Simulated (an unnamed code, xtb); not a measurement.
One start, two levels: C2Al3, start arrangement: trapezoid, atoms in the order C-Al-Al-Al-C.

```xyz
5

C      0.8676    -1.8011     1.3223
Al    -1.0623    -0.6291     1.0738
Al     0.7481    -0.1357    -0.2063
Al    -1.1818     1.0362    -0.4548
C      0.6286     1.5296    -1.7349
```
Charge 0, spin multiplicity 2.

With GFN2-xTB (xtb 6.7.1) the first stationary point (minimum) lies 4.02 eV below the start; the network of the start is kept, and the end is planar, 7 bonds (2 Al with 3 neighbours, 1 Al with 4 neighbours, 2 C with 2 neighbours); point group C2v.

Problem. What does B3LYP (VWN5)-D3(BJ)/def2-TZVP, unrestricted as run in the unnamed code give from the same start?

Solution. A different structure: the first stationary point (minimum) lies 4.02 eV below the start; the atoms rearrange to a network that is planar, 5 bonds (3 Al with 2 neighbours, 2 C with 2 neighbours); point group C2v.
Bonds (Å): C1–Al2 1.889, C1–Al3 1.844, Al2–Al4 2.840, Al3–C5 1.844, Al4–C5 1.889; angles (°): Al2–C1–Al3 104.9, C1–Al2–Al4 98.3, C1–Al3–C5 133.4, Al2–Al4–C5 98.3, Al3–C5–Al4 104.9. The multiplicity was held at 2; other spin states were not compared, and one may lie lower.
GFN2-xTB: This xTB method has no spin polarisation; the multiplicity only sets the occupations.
B3LYP (VWN5)-D3(BJ): Another start of this set ends 4.68 eV lower at this level (planar, 5 bonds (2 Al with 1 neighbour, 1 Al with 2 neighbours, 2 C with 3 neighbours); C2v).
B3LYP (VWN5)-D3(BJ): <S²> is 1.94 against 0.75 for a pure state, so the energy is that of a mixture of spin states. Bonds are judged by distance (1.2 times the sum of covalent radii, 1.32 for bridging hydrogen, 1.5 where pieces are held stiffly; atoms across a flat four-ring of two O, N, S or halogen bridges, and doubly bridged s-block atoms, are not joined).
